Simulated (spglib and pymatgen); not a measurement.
# MnGe$_{2}$Pd$_{3}$ in Pnma

Space group Pnma (No. 62); a = 6.957 Å, b = 3.196 Å, c = 16.601 Å, α = β = γ = 90.00°

```tsv
atom	site	symmetry	x	y	z
Mn	4c	.m.	0.0145	0.7500	0.2890
Ge	4c	.m.	0.2450	0.7500	0.4505
Ge	4c	.m.	0.2016	0.2500	0.1849
Pd	4c	.m.	0.4656	0.2500	0.0756
Pd	4c	.m.	0.3301	0.2500	0.3307
Pd	4c	.m.	0.1025	0.7500	0.0653
```

### Question
Decompose the zone-centre vibrations into irreducible representations and say which are IR or Raman active.

### Answer
Point group mmm, 24 atoms in the primitive cell, 72 modes. Γ = 12Ag + 6B1g + 12B2g + 6B3g + 6Au + 12B1u + 6B2u + 12B3u. Acoustic: B1u + B2u + B3u. IR active: 11B1u + 5B2u + 11B3u. Raman active: 12Ag + 6B1g + 12B2g + 6B3g. Silent: 6Au. (Labels as in phonopy's character tables, standard setting.)

The structure is the DFT-relaxed one (GGA, GGA+U or r2SCAN) of Materials Project entry mp-1192666. By spglib and pymatgen, symprec 0.01 Å.
